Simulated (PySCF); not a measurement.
Gas-phase reaction: TiCl4.NH3 + 2 NH + NH3 ⇌ Ti(NH2)4 + 2 Cl2

Energies from PySCF (xtb for GFN2), thermal terms from the rigid-rotor harmonic-oscillator model, ideal gas at 1 bar. † marks an energy on the PBE0/def2-TZVP geometry and frequencies; other levels use their own. CCSD(T) freezes the core. Open shells (unrestricted): NH (multiplicity 3); the rest are closed-shell singlets. GFN2 has no spin-polarisation term. Adducts (TiCl4.NH3) have no counterpoise correction, and HF, PBE, BLYP, B3LYP and PBE0 lack dispersion. TiCl4.NH3, Ti(NH2)4: computed as isolated molecules; such fragments, hydroxides, amides, oligomers or adducts are transient or little studied in the gas. CCSD(T) isn't extrapolated to the basis-set limit. The harmonic model lacks anharmonicity and excited electronic states, which grow with temperature; levels with a mode under 35 cm⁻¹ are left out. Soft modes under 120 cm⁻¹ make the harmonic entropy rough for TiCl4.NH3. Warning, large T1 diagnostic: Ti(NH2)4, TiCl4.NH3 (CCSD(T)/def2-SVP†). Warning, point group unlike the PBE0 one: Ti(NH2)4 (GFN2-xTB).

ΔH° and ΔS° at 298 K: CCSD(T)/def2-SVP† 70 kJ, -133 J/K; GFN2-xTB -403 kJ, -90 J/K; HF/def2-TZVP† 288 kJ, -133 J/K.

Problem. With the heat capacities included, give log10 K (1 bar) at 600, 800, 1000, 1200, 2000 K from CCSD(T)/def2-SVP†, GFN2-xTB, HF/def2-TZVP†.

Solution. 
| T (K) | CCSD(T)/def2-SVP† | GFN2-xTB | HF/def2-TZVP† |
|---|---|---|---|
| 600 | -13.0 | 30.6 | -31.9 |
| 800 | -11.4 | 21.9 | -25.6 |
| 1000 | -10.3 | 16.8 | -21.7 |
| 1200 | -9.6 | 13.4 | -19.1 |
| 2000 | -8.1 | 6.8 | -13.8 |
